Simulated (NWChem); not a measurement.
# CH4MgN2O

```xyz
9

Mg    -0.0011    -0.6901     0.0082
O     -0.0012    -2.4807     0.1071
H     -0.0032    -3.3067    -0.3684
C      0.0000     1.7334     0.0027
N     -0.0002     1.0406    -1.1214
N      0.0000     1.0414     1.1265
H      0.0001     2.8396     0.0023
H     -0.0004     1.5726    -1.9814
H     -0.0002     1.5710     1.9879
```
Atoms are numbered in this order, from 1.

Results from NWChem. Pople sets run with spherical d functions. All runs use the structure optimised with PBE0/def2-SVP. GIAO values for the isolated, static molecule; σ is the absolute isotropic shielding, δ = σ(reference) − σ with the isolated reference molecule computed at the same levels (13C: tetramethylsilane, 1H: tetramethylsilane, 15N: ammonia, 17O: water).

```csv
level,σ Mg1 (ppm),δ O2 (ppm),δ H3 (ppm),δ C4 (ppm),δ N5 (ppm),δ H8 (ppm),δ H9 (ppm)
Hartree-Fock/6-31G*,579.9,-21.6,-0.07,175.0,116.5,3.63,3.70
PBE/pcSseg-1,___,___,___,___,___,___,___
"LDA (Slater exchange, VWN5)/pcSseg-1",506.0,-26.2,-0.19,172.9,169.9,4.62,4.65
```

### Question
What belongs in the gaps?

### Answer

- PBE/pcSseg-1, σ Mg1 (ppm): 519.6
- PBE/pcSseg-1, δ O2 (ppm): -36.5
- PBE/pcSseg-1, δ H3 (ppm): -0.65
- PBE/pcSseg-1, δ C4 (ppm): 167.4
- PBE/pcSseg-1, δ N5 (ppm): 157.6
- PBE/pcSseg-1, δ H8 (ppm): 4.43
- PBE/pcSseg-1, δ H9 (ppm): 4.45
